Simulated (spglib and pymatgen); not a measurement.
## KErBeF6 in P2₁/m

```cif
data_Be2Er2F12K2
_chemical_formula_sum 'K2 Er2 Be2 F12'
_space_group_name_H-M_alt 'P21/m'
_space_group_IT_number 11
_space_group_name_Hall '-P 2yb'
_cell_length_a 6.29396
_cell_length_b 5.74598
_cell_length_c 6.87642
_cell_angle_alpha 90.000
_cell_angle_beta 112.836
_cell_angle_gamma 90.000
loop_
_space_group_symop_operation_xyz
  'x, y, z'
  '-x, -y, -z'
  '-x, y+1/2, -z'
  'x, -y+1/2, z'
loop_
_atom_site_label
_atom_site_type_symbol
_atom_site_symmetry_multiplicity
_atom_site_Wyckoff_symbol
_atom_site_fract_x
_atom_site_fract_y
_atom_site_fract_z
_atom_site_occupancy
K1 K 2 e 0.06856 0.25000 0.20621 1
Er1 Er 2 e 0.38593 0.25000 0.82102 1
Be1 Be 2 e 0.23287 0.75000 0.46184 1
F1 F 4 f 0.77291 0.03327 0.40481 1
F2 F 2 e 0.54865 0.25000 0.58460 1
F3 F 4 f 0.32214 0.50225 0.03926 1
F4 F 2 e 0.01264 0.75000 0.25377 1
```

Problem. Do the factor-group analysis of the Γ-point phonons.

Solution. Point group 2/m, 18 atoms in the primitive cell, 54 modes. Γ = 16Ag + 11Bg + 11Au + 16Bu. Acoustic: Au + 2Bu. IR active: 10Au + 14Bu. Raman active: 16Ag + 11Bg. Silent: none. (Labels as in phonopy's character tables, standard setting.)

Coordinates from mp-1211447 of the Materials Project (computed, not measured). Analysis: spglib and pymatgen, 0.01 Å.
